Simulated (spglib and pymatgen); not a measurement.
Film: Rb2HgF4, I4/mmm (No. 139), a = b = 4.5832 Å, c = 13.7662 Å, α = β = γ = 90.00°.

Substrate: Cu, Fm-3m (No. 225), a = b = c = 3.5774 Å, α = β = γ = 90.00°; face (001).

### Question
Find a small coincidence cell for low-index faces of Rb2HgF4 on Cu (001), and its misfit.

### Answer
This is not unique; one that fits is lattice matching after Zur and McGill, cells up to 250 Å², about 3 % in length and 1 % in angle, strain as put on the film; geometry alone, chemistry at the interface ignored.

```json
[
 {"film face": "(001)", "film meshes": "4", "substrate meshes": "13", "area (Å²)": "83.2", "side 1 (Å)": "9.12", "side 2 (Å)": "9.12", "angle (°)": "90.0", "strain 1 (%)": "-0.5", "strain 2 (%)": "-0.5"},
 {"film face": "(100)", "film meshes": "3", "substrate meshes": "29", "area (Å²)": "185.6", "side 1 (Å)": "13.62", "side 2 (Å)": "13.62", "angle (°)": "90.0", "strain 1 (%)": "-0.9", "strain 2 (%)": "-1.0"},
 {"film face": "(110)", "film meshes": "none", "substrate meshes": "–", "area (Å²)": "–", "side 1 (Å)": "–", "side 2 (Å)": "–", "angle (°)": "–", "strain 1 (%)": "–", "strain 2 (%)": "–"},
 {"film face": "(101)", "film meshes": "none", "substrate meshes": "–", "area (Å²)": "–", "side 1 (Å)": "–", "side 2 (Å)": "–", "angle (°)": "–", "strain 1 (%)": "–", "strain 2 (%)": "–"}
]
```

Cu: Coordinates from mp-30 of the Materials Project (computed, not measured).

Coordinates from mp-8962 of the Materials Project (computed, not measured). By spglib and pymatgen, symprec 0.01 Å.
